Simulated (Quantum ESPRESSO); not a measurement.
K₂NaAlCl₆, space group I4/mmm (No. 139):

```
AlK2NaCl6
1.0
    0.00000     5.03475     5.18732
    5.03475     0.00000     5.18732
    5.03475     5.03475     0.00000
K Na Al Cl
2 1 1 6
Cartesian
  7.55213   7.55213   7.78098
  2.51738   2.51738   2.59366
  5.03475   5.03475   5.18732
  0.00000   0.00000   0.00000
  2.32997   5.03475   5.18732
  7.73954   5.03475   5.18732
  5.03475   2.32997   5.18732
  5.03475   7.73954   5.18732
  5.03475   5.03475   2.36596
  5.03475   5.03475   8.00869
```
The cell was made here from a computed Materials Project entry: strained by +2 % along the cube axis and by -1 % across it, atoms relaxed (PBE without dispersion, pw.x of a modified build of Quantum ESPRESSO, symmetry kept). The parent is K2NaAlCl6 in Fm-3m; whether this form has been observed was not checked. Stability against distortions was not tested.

| site | Wyckoff letter | site symmetry |
|---|---|---|
| K | d | -4m2 |
| Na | b | 4/mmm |
| Al | a | 4/mmm |
| Cl1 | h | m2m |
| Cl2 | e | 4mm |

Cores are frozen. Against all-electron runs on small test molecules, this scheme's |Vzz| missed by −7 % on Al, −3 to −9 % on Cl. Na had no test against all-electron runs.

Where does symmetry force the field gradient to vanish or to be axial, and what does a PBE PAW density (pw.x of Quantum ESPRESSO, JTH datasets) with the all-electron reconstruction of Petrilli and co-workers give?


| site | by symmetry | Vzz (a.u.) | η_Q |
|---|---|---|---|
| K | axial, η = 0 (an axis of order 3 or more) | under 0.02 | – |
| Na | axial, η = 0 (an axis of order 3 or more) | 0.033 | 0.00 |
| Al | axial, η = 0 (an axis of order 3 or more) | 0.043 | 0.00 |
| Cl1 | η is free | 1.150 | 0.05 |
| Cl2 | axial, η = 0 (an axis of order 3 or more) | 1.116 | 0.00 |
